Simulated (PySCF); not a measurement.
PySCF input (BP86/def2-TZVPD):

```python
from pyscf import gto, scf, dft

mol = gto.M(
    atom='''
    Ge   -0.08027135   -0.03823055    0.48885693
    O     0.56375199   -1.28176673   -0.83360902
    H     1.22471382   -0.78926245   -1.33354929
    O    -0.30119500    1.40681380   -0.76537753
    H    -0.75648660    1.01226333   -1.51798018
    ''',
    basis='def2-tzvpd',
    charge=-1,
    spin=1,
    verbose=4,
)

mf = dft.UKS(mol, xc='bp86').density_fit(auxbasis='def2-universal-jkfit')
mf.grids.level = 3
mf.conv_tol = 1e-9
mf.max_cycle = 100
mf.max_memory = 1500
mf.kernel()
if not mf.converged:
    mf = mf.newton()
    mf.kernel(mf.make_rdm1())
for _ in range(2):
    mo, _, stable, _ = mf.stability(return_status=True)
    if stable:
        break
    mf.kernel(mf.make_rdm1(mo, mf.mo_occ))
mf.analyze()
```

Output:

```
PySCF version 2.14.0

[INPUT] verbose = 4
[INPUT] num. atoms = 5
[INPUT] num. electrons = 51
[INPUT] charge = -1
[INPUT] spin (= nelec alpha-beta = 2S) = 1
[INPUT] symmetry False subgroup None
[INPUT] Mole.unit = angstrom
[INPUT] Symbol           X                Y                Z      unit          X                Y                Z       unit  Magmom
[INPUT]  1 Ge    -0.080271350000  -0.038230550000   0.488856930000 AA   -0.151690867149  -0.072245269091   0.923805711796 Bohr   0.0
[INPUT]  2 O      0.563751990000  -1.281766730000  -0.833609020000 AA    1.065336863279  -2.422188075279  -1.575292742767 Bohr   0.0
[INPUT]  3 H      1.224713820000  -0.789262450000  -1.333549290000 AA    2.314373700770  -1.491489870903  -2.520042931708 Bohr   0.0
[INPUT]  4 O     -0.301195000000   1.406813800000  -0.765377530000 AA   -0.569176060088   2.658492790259  -1.446353913596 Bohr   0.0
[INPUT]  5 H     -0.756486600000   1.012263330000  -1.517980180000 AA   -1.429552490903   1.912900459640  -2.868566802718 Bohr   0.0

nuclear repulsion = 179.054639739645
number of shells = 56
number of NR pGTOs = 238
number of NR cGTOs = 152
basis = def2-tzvpd
ecp = {}

******** <class 'pyscf.df.df_jk.DFUKS'> ********
method = DFUKS
initial guess = minao
damping factor = 0
level_shift factor = 0
DIIS = <class 'pyscf.scf.diis.CDIIS'>
diis_start_cycle = 1
diis_space = 8
diis_damp = 0
SCF conv_tol = 1e-09
SCF conv_tol_grad = None
SCF max_cycles = 100
direct_scf = False
number electrons alpha = 26  beta = 25
XC library pyscf.dft.libxc version 7.1.2
    S. Lehtola, C. Steigemann, M. J. T. Oliveira, and M. A. L. Marques,  SoftwareX 7, 1–5 (2018)
XC functionals = bp86
    A. D. Becke,  Phys. Rev. A 38, 3098 (1988)
    J. P. Perdew,  Phys. Rev. B 33, 8822 (1986)
    J. P. Perdew,  Phys. Rev. B 34, 7406–7406 (1986)
radial grids:
    Treutler-Ahlrichs [JCP 102, 346 (1995); DOI:10.1063/1.469408] (M4) radial grids

becke partition: Becke, JCP 88, 2547 (1988); DOI:10.1063/1.454033
pruning grids: <function nwchem_prune>
grids dens level: 3
symmetrized grids: False
atomic radii adjust function: <function treutler_atomic_radii_adjust>
small_rho_cutoff = 0
Set gradient conv threshold to 3.16228e-05
tot grids = 68424
init E= -2228.37949406985
  alpha nocc = 26  HOMO = -0.116792513778201  LUMO = -0.0525868576184488
  beta  nocc = 25  HOMO = -0.293069569337312  LUMO = -0.116792513778222

WARN: HOMO -0.116792513778201 >= LUMO -0.116792513778222

[...]
  beta  nocc = 25  HOMO = -0.0281235506638889  LUMO = 0.118852571919403
  HOMO = 0.0793663375947  LUMO = 0.118852571919  gap/eV = 1.07448
Extra cycle  E= -2229.06170443314  delta_E= 1.91e-11  |g|= 8.38e-06  |ddm|= 2.16e-05
converged SCF energy = -2229.06170443314  <S^2> = 0.75307201  2S+1 = 2.0030697
uhf_internal: lowest eigs of H = [0.50883001 0.51279841 0.51672952]
<class 'pyscf.df.df_jk.DFUKS'> wavefunction is stable in the internal stability analysis
**** SCF Summaries ****
Total Energy =                       -2229.061704433144314
Nuclear Repulsion Energy =             179.054639739645239
One-electron Energy =                -3471.722229603474716
Two-electron Energy =                 1063.605885430685248
Two-electron Coulomb Energy =         1161.013115077379780
DFT Exchange-Correlation Energy =      -97.407229646694447
HOMO-LUMO gap [eV] =                     1.074475164685888
**** MO energy ****
                             alpha | beta                alpha | beta
MO #1   energy= -396.963437704624  | -396.962686073258  occ= 1 | 1
MO #2   energy= -48.9642851709994  | -48.9640260883939  occ= 1 | 1
MO #3   energy= -43.577583874018   | -43.5773367321182  occ= 1 | 1
MO #4   energy= -43.5773460552777  | -43.5763634250977  occ= 1 | 1
MO #5   energy= -43.5765831393972  | -43.5759804976697  occ= 1 | 1
MO #6   energy= -18.5582550624763  | -18.557179225163   occ= 1 | 1
MO #7   energy= -18.5582500224332  | -18.5571742170428  occ= 1 | 1
MO #8   energy= -5.74852308815535  | -5.74761164500132  occ= 1 | 1
MO #9   energy= -3.96607484602261  | -3.96567820718905  occ= 1 | 1
MO #10  energy= -3.963804068858    | -3.96246377220648  occ= 1 | 1
MO #11  energy= -3.96280434412951  | -3.96131399234825  occ= 1 | 1
MO #12  energy= -0.874562542165423 | -0.874293733252622 occ= 1 | 1
MO #13  energy= -0.872475826365655 | -0.870730667009358 occ= 1 | 1
MO #14  energy= -0.871339858055034 | -0.868382905902132 occ= 1 | 1
MO #15  energy= -0.869299943617107 | -0.867071375323309 occ= 1 | 1
MO #16  energy= -0.868878439662585 | -0.866000221701091 occ= 1 | 1
MO #17  energy= -0.689558626551169 | -0.687304571544821 occ= 1 | 1
MO #18  energy= -0.67047933608883  | -0.668561662306506 occ= 1 | 1
MO #19  energy= -0.263354513697756 | -0.255482413012848 occ= 1 | 1
MO #20  energy= -0.218880924063022 | -0.216477966384691 occ= 1 | 1
MO #21  energy= -0.1628867151829   | -0.157977310651361 occ= 1 | 1
MO #22  energy= -0.0995053672640858 | -0.0953296055166506 occ= 1 | 1
MO #23  energy= -0.0798362665165271 | -0.0748139909691575 occ= 1 | 1
MO #24  energy= -0.0547894730255972 | -0.0520376764651417 occ= 1 | 1
MO #25  energy= -0.0377885923858379 | -0.0281235506638889 occ= 1 | 1
MO #26  energy= 0.079366337594692  | 0.118852571919403  occ= 1 | 0
MO #27  energy= 0.129507629749367  | 0.131246679980378  occ= 0 | 0
MO #28  energy= 0.145636287439938  | 0.149865356988665  occ= 0 | 0
MO #29  energy= 0.161263058431646  | 0.168783002257593  occ= 0 | 0
MO #30  energy= 0.184630748441692  | 0.188277600859217  occ= 0 | 0
MO #31  energy= 0.191756654883967  | 0.195172667496278  occ= 0 | 0
MO #32  energy= 0.199385360155033  | 0.209851694252591  occ= 0 | 0
MO #33  energy= 0.211877147229238  | 0.217595062039668  occ= 0 | 0
MO #34  energy= 0.221331607902697  | 0.224932378307668  occ= 0 | 0
MO #35  energy= 0.226391820241653  | 0.239921170967938  occ= 0 | 0
MO #36  energy= 0.24379959532759   | 0.249138856809264  occ= 0 | 0
MO #37  energy= 0.259004632968678  | 0.266123168728516  occ= 0 | 0
MO #38  energy= 0.273943976840086  | 0.284571257206898  occ= 0 | 0
MO #39  energy= 0.284740939038147  | 0.292080802674272  occ= 0 | 0
MO #40  energy= 0.287829996992012  | 0.292192420884974  occ= 0 | 0
MO #41  energy= 0.302514467324382  | 0.307195414338597  occ= 0 | 0
MO #42  energy= 0.315158363319377  | 0.319566320052329  occ= 0 | 0
MO #43  energy= 0.356636986015829  | 0.356915298691361  occ= 0 | 0
MO #44  energy= 0.358185507404866  | 0.36119508144886   occ= 0 | 0
MO #45  energy= 0.389771124637776  | 0.396537109409946  occ= 0 | 0
MO #46  energy= 0.394324441222286  | 0.396560639937707  occ= 0 | 0
MO #47  energy= 0.415541407483798  | 0.416691853288597  occ= 0 | 0
MO #48  energy= 0.425280530594005  | 0.428654182479381  occ= 0 | 0
MO #49  energy= 0.429412368496718  | 0.430760945054244  occ= 0 | 0
MO #50  energy= 0.460033394279403  | 0.463493602496492  occ= 0 | 0
MO #51  energy= 0.490203927188912  | 0.507185950688215  occ= 0 | 0
MO #52  energy= 0.505692576310682  | 0.535951646239376  occ= 0 | 0
MO #53  energy= 0.513361806788841  | 0.535990777205414  occ= 0 | 0
MO #54  energy= 0.529192890063531  | 0.537872218587705  occ= 0 | 0
MO #55  energy= 0.539967225412582  | 0.545693331449072  occ= 0 | 0
MO #56  energy= 0.561045981425299  | 0.574510760594988  occ= 0 | 0
MO #57  energy= 0.571311861553715  | 0.576661644367138  occ= 0 | 0
MO #58  energy= 0.583050920838431  | 0.592475400683661  occ= 0 | 0
MO #59  energy= 0.609755233737441  | 0.614425844569572  occ= 0 | 0
MO #60  energy= 0.624204048739196  | 0.632469741270341  occ= 0 | 0
MO #61  energy= 0.629639161864666  | 0.634650131742946  occ= 0 | 0
MO #62  energy= 0.655258428355403  | 0.662912645139402  occ= 0 | 0
MO #63  energy= 0.67406397423178   | 0.677848841656282  occ= 0 | 0
MO #64  energy= 0.685268277739184  | 0.6903586014797    occ= 0 | 0
MO #65  energy= 0.709789286547604  | 0.716372507927949  occ= 0 | 0
MO #66  energy= 0.740963876746112  | 0.745629315237695  occ= 0 | 0
MO #67  energy= 0.741321648616856  | 0.748126643742174  occ= 0 | 0
MO #68  energy= 0.774445096094896  | 0.78170429263722   occ= 0 | 0
MO #69  energy= 0.791409208561146  | 0.802975251838144  occ= 0 | 0
MO #70  energy= 0.862721244359603  | 0.869594606198757  occ= 0 | 0
MO #71  energy= 0.877207135225093  | 0.88080698130534   occ= 0 | 0
MO #72  energy= 0.879269251641549  | 0.881103439830082  occ= 0 | 0
MO #73  energy= 0.914641605995544  | 0.919233462642341  occ= 0 | 0
MO #74  energy= 0.960564509599712  | 0.965006937041445  occ= 0 | 0
MO #75  energy= 0.983617767958929  | 0.988307136059458  occ= 0 | 0
MO #76  energy= 1.04624311934631   | 1.0510483417135    occ= 0 | 0
MO #77  energy= 1.05491534963781   | 1.0605221017203    occ= 0 | 0
MO #78  energy= 1.17190459243905   | 1.18755936200592   occ= 0 | 0
MO #79  energy= 1.18296607740851   | 1.19421515637107   occ= 0 | 0
MO #80  energy= 1.19394250571069   | 1.20567940045115   occ= 0 | 0
MO #81  energy= 1.21308328084227   | 1.22894458753036   occ= 0 | 0
MO #82  energy= 1.22056587808667   | 1.23781447820183   occ= 0 | 0
MO #83  energy= 1.25002180099214   | 1.2604889899332    occ= 0 | 0
MO #84  energy= 1.26856237817362   | 1.27404294901129   occ= 0 | 0
MO #85  energy= 1.32248000246826   | 1.3420260901751    occ= 0 | 0
MO #86  energy= 1.38480167093972   | 1.41065734213006   occ= 0 | 0
MO #87  energy= 1.38711068148798   | 1.41436581013626   occ= 0 | 0
MO #88  energy= 1.41479872115205   | 1.44049577779879   occ= 0 | 0
MO #89  energy= 1.4322060801157    | 1.4469366263968    occ= 0 | 0
MO #90  energy= 1.49926485750218   | 1.50996441849457   occ= 0 | 0
MO #91  energy= 1.54661270757045   | 1.55578916178479   occ= 0 | 0
MO #92  energy= 1.68263794224353   | 1.68387735943476   occ= 0 | 0
MO #93  energy= 1.75909693194202   | 1.7603040978809    occ= 0 | 0
MO #94  energy= 1.82080114063641   | 1.82467831571866   occ= 0 | 0
MO #95  energy= 1.85176211161142   | 1.8546147441967    occ= 0 | 0
MO #96  energy= 1.91823817807554   | 1.92123441955163   occ= 0 | 0
MO #97  energy= 1.93217469911978   | 1.93670238065404   occ= 0 | 0
MO #98  energy= 1.98328939959231   | 1.9890576969243    occ= 0 | 0
MO #99  energy= 2.10265501763156   | 2.10602276465573   occ= 0 | 0
MO #100 energy= 2.12721660096796   | 2.13070636201308   occ= 0 | 0
MO #101 energy= 2.22036929796992   | 2.22342450701978   occ= 0 | 0
MO #102 energy= 2.2714857407735    | 2.27312811009871   occ= 0 | 0
MO #103 energy= 2.27548953245392   | 2.27768344002506   occ= 0 | 0
MO #104 energy= 2.42255595482282   | 2.42473783130364   occ= 0 | 0
[...]
```
